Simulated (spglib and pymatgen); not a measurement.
Simulated powder pattern, Fe Kα, λ = 1.93735 Å (kinematic, ideal powder, no thermal factors, no anomalous dispersion; the 14 strongest lines at most, above 1 %, up to 2θ = 90°):

```tsv
2θ (°)	I/Imax (%)
28.91	2.6
41.34	2.3
51.23	100
59.90	47
67.85	1.3
89.82	32
```

Task: Pick the candidate that matches the pattern.
(A) TiZn3, Pm-3m (No. 221), a = b = c = 3.8808 Å, α = β = γ = 90.00°
(B) ZnS, P3m1 (No. 156), a = b = 3.8063 Å, c = 24.9110 Å, α = β = 90.00°, γ = 120.00°
(C) ZnS, P6₃mc (No. 186), a = b = 3.8058 Å, c = 6.2380 Å, α = β = 90.00°, γ = 120.00°
(D) ZnS, P3m1 (No. 156), a = b = 3.8051 Å, c = 24.9159 Å, α = β = 90.00°, γ = 120.00°

Result: A, TiZn3, Pm-3m (No. 221), a = b = c = 3.8808 Å, α = β = γ = 90.00°

Other candidates: ZnS, DFT-relaxed, Materials Project mp-560588; ZnS, DFT-relaxed, Materials Project mp-556005; ZnS, DFT-relaxed, Materials Project mp-556395.

Coordinates from mp-21289 of the Materials Project (computed, not measured). (spglib and pymatgen; tolerance 0.01 Å.)
